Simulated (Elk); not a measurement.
Input and output of a self-consistent single point for KCl (I4mm, 2 atoms in the cell) (Elk).

Level of theory: PBE, all-electron FP-LAPW, Elk's shipped species files, LAPW+lo basis in Elk.

```xyz
2
Lattice="0.0000 3.1356 3.1356 3.1356 0.0000 3.1356 3.1356 3.1356 0.0000" Properties=species:S:1:pos:R:3 pbc="T T T"
K      0.0000     0.0000     0.0500
Cl     3.1356     3.1356     3.1356
```

Reference input (self-consistent single point, DFT, PBE, all-electron FP-LAPW, Elk's shipped species files, LAPW+lo basis): xctype = 20; rgkmax = 8; stype = 3; swidth = 0.000734986 Ha; ngridk = 3 3 3; gmaxvr = 16 1/bohr; nxoapwlo = 1. This run's input differs from it in these lines:

```diff
@@ -14,2 +14,5 @@
   1
+
+rmtscf
+  0.9
```

The program printed (abridged):

```
│ Self-consistent loop started │
│ Loop number : 1 │
 total energy                :     -1068.34186708
│ Loop number : 2 │
 total energy                :     -1068.28916428
RMS change in Kohn-Sham potential (target) :   0.4016390865     (  0.1000000000E-05)
Absolute change in total energy (target)   :   0.5270279544E-01 (  0.1000000000E-03)
│ Loop number : 3 │
 total energy                :     -1067.46576241
RMS change in Kohn-Sham potential (target) :   0.3282279750     (  0.1000000000E-05)
Absolute change in total energy (target)   :   0.8365775754     (  0.1000000000E-03)
│ Loop number : 4 │
   [... lines left out ...]
Absolute change in total energy (target)   :   0.5271765096E-03 (  0.1000000000E-03)
│ Loop number : 13 │
 total energy                :     -1063.85562092
RMS change in Kohn-Sham potential (target) :   0.1390287403E-06 (  0.1000000000E-05)
Absolute change in total energy (target)   :   0.1591817343E-03 (  0.1000000000E-03)
│ Loop number : 14 │
 total energy                :     -1063.85561941
RMS change in Kohn-Sham potential (target) :   0.4158831254E-07 (  0.1000000000E-05)
Absolute change in total energy (target)   :   0.4130089542E-04 (  0.1000000000E-03)
Convergence targets achieved

│ Loop number : 15 │

Energies :
 Fermi                       :     0.125408764273E-01
 total energy                :     -1063.85561930

Density of states at Fermi energy :   0.1360458054E-06
 (states/Hartree/unit cell)

Estimated indirect band gap :   0.1904840878
 from k-point      1 to k-point      1
Estimated direct band gap   :   0.1904840878
 at k-point      1

Charges :
 core                        :    20.00000000
 valence                     :    16.00000000
 interstitial                :    3.736747316
 muffin-tins (core leakage)
  species :    1 (K)
   atom    1                 :    17.25858033     (  0.9953323410E-06)
  species :    2 (Cl)
   atom    1                 :    15.00467236     (  0.7868031936E-04)
 total in muffin-tins        :    32.26325268
 total calculated charge     :    35.99946588
 total charge                :    36.00000000
 error                       :   0.5341195825E-03

│ Self-consistent loop stopped │
```

The run converged in 15 iterations. The count includes the last loop, which Elk runs after its targets are met. Against the reference run the free energy rises by 35.1 meV/atom and the gap on the mesh hardly changes (5.193 to 5.183 eV).

The starting cell has typed, rounded lattice constants, without a prior relaxation at this level. Its lattice was rescaled by up to half a per cent. One atom was moved a little off its site on purpose. Values depend on the basis (sphere radii, cutoffs, local orbitals), which need not be converged.
